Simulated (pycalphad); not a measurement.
An equivalent pycalphad script:

```python
from pycalphad import Database, equilibrium, calculate, variables as v
import numpy as np
db = Database('COST507.tdb')
comps = ['LI', 'MG', 'VA']
phases = ['BCC_A2', 'HCP_A3', 'LIQUID']
eq = equilibrium(db, comps, phases, {v.X('MG'): 0.007, v.T: np.arange(600, 299, -10), v.P: 101325, v.N: 1}, output=['HM', 'SM'])
```

Source of the numbers: pycalphad with the COST 507 light-alloy database (1999); pressure 1 atm. These are 1990s assessments: newer ones move some temperatures and phases. Phase fractions are per mole of atoms.

Results at three of the temperatures:

```
T = 480.00 K, P = 101325 Pa, N = 1 mol of atoms
G = -15586 J/mol, H = 7959 J/mol, S = 49.05 J/(mol K)  (SER reference)
chemical potentials (J/mol): Li -15410, Mg -40634
phase             fraction      x(Li)      x(Mg)
LIQUID              1.0000     0.9930     0.0070
```

```
T = 450.00 K, P = 101325 Pa, N = 1 mol of atoms
G = -14185 J/mol, H = 4025 J/mol, S = 40.47 J/(mol K)  (SER reference)
chemical potentials (J/mol): Li -14000, Mg -40511
phase             fraction      x(Li)      x(Mg)
BCC_A2              1.0000     0.9930     0.0070
```

```
T = 340.00 K, P = 101325 Pa, N = 1 mol of atoms
G = -10147 J/mol, H = 995 J/mol, S = 32.77 J/(mol K)  (SER reference)
chemical potentials (J/mol): Li -9991, Mg -32276
phase             fraction      x(Li)      x(Mg)
BCC_A2              1.0000     0.9930     0.0070
```

Changes of the phase set, refined by bisection:

```tsv
T (°C)	phases above	phases below
184.2	LIQUID	BCC_A2 + LIQUID
182.4	BCC_A2 + LIQUID	BCC_A2
```

BCC_A2 is bcc.
